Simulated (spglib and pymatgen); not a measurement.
Simulated powder pattern, Fe Kα, λ = 1.93735 Å (kinematic, ideal powder, no thermal factors, no anomalous dispersion; the 14 strongest lines at most, above 1 %, up to 2θ = 90°):

```tsv
2θ (°)	I/Imax (%)
25.28	6.8
36.05	100
44.54	2.0
51.90	37
58.59	2.1
64.82	37
76.47	23
87.57	19
```

**Question.** Which structure gives this pattern?
A) Rb2YAgF6, Fm-3m (No. 225), a = b = c = 9.0865 Å, α = β = γ = 90.00°
B) Rb2AgMoF6, Fm-3m (No. 225), a = b = c = 8.8541 Å, α = β = γ = 90.00°
C) Rb2CrAgF6, Fm-3m (No. 225), a = b = c = 8.7782 Å, α = β = γ = 90.00°
D) Rb2AgPdF6, Fm-3m (No. 225), a = b = c = 8.6652 Å, α = β = γ = 90.00°

**Answer.** B, Rb2AgMoF6, Fm-3m (No. 225), a = b = c = 8.8541 Å, α = β = γ = 90.00°

Other candidates: Rb2AgPdF6, DFT-relaxed, Materials Project mp-1110603; Rb2CrAgF6, DFT-relaxed, Materials Project mp-1110610; Rb2YAgF6, DFT-relaxed, Materials Project mp-1110786.

Structure: Materials Project mp-1110784, relaxed with DFT. Analysis: spglib and pymatgen, 0.01 Å.
